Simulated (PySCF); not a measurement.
Ligand exchange on a metal centre used in film growth or etching (W F-CH3). Isolated molecules, 0 K electronic values unless said otherwise. One relaxed conformer stands for each flexible species; it need not be the lowest.

The dipole moment from two functionals at the same geometries (r2SCAN-D4/def2-SVP), both in PySCF: PBE-D3(BJ)/def2-TZVP and B3LYP-D3(BJ)/def2-TZVP. B3LYP has the VWN-RPA correlation part, as in Gaussian. 

```csv
species,PBE-D3(BJ)/def2-TZVP (D)
0 of 6 F replaced by CH3 ([W(F)6]),0.00
1 of 6 F replaced by CH3 ([W(F)5(CH3)]),1.92
4 of 6 F replaced by CH3 ([W(F)2(CH3)4]),1.61
6 of 6 F replaced by CH3 ([W(CH3)6]),1.60
```

Problem. What does B3LYP-D3(BJ)/def2-TZVP give for each?

Solution. 
- 0 of 6 F replaced by CH3 ([W(F)6]): 0.00
- 1 of 6 F replaced by CH3 ([W(F)5(CH3)]): 2.22
- 4 of 6 F replaced by CH3 ([W(F)2(CH3)4]): 1.90
- 6 of 6 F replaced by CH3 ([W(CH3)6]): 1.53
Over these rows, drawn at random from the members with no instability flagged (it was tested for open shells, ions and some series alone), PBE minus B3LYP-D3(BJ): mean -0.13 D, from -0.30 D to +0.08 D.
